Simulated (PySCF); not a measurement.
Gas-phase reaction: C₄H₁₀ (isobutane) + 2 H ⇌ 2 C₂H₆

Method: PySCF energies (xtb for GFN2) plus ideal-gas RRHO corrections (1 bar). 'Table' is the NASA 1993 thermochemical table (part measured, part estimated). † marks an energy on the PBE0/def2-TZVP geometry and frequencies; other levels use their own. MP2 freezes the core. 6-31G* has spherical d functions here. Open shells (unrestricted): H (multiplicity 2); the rest are closed-shell singlets. GFN2 has no spin-polarisation term. MP2 isn't extrapolated to the basis-set limit.

Levels: a) ωB97X-V/def2-TZVP†; b) PBE/def2-SVP; c) HF/6-31G*; d) MP2/def2-SVP†; e) GFN2-xTB.

Order the levels by the distance of their ΔH°(298 K) from the table for this reaction, closest first.

a (+5 kJ), b (+19 kJ), d (+48 kJ), e (-64 kJ), c (+86 kJ)

The table gives -469 kJ. The order holds for this reaction alone, and for the 1993 entries, some of which have been revised since.
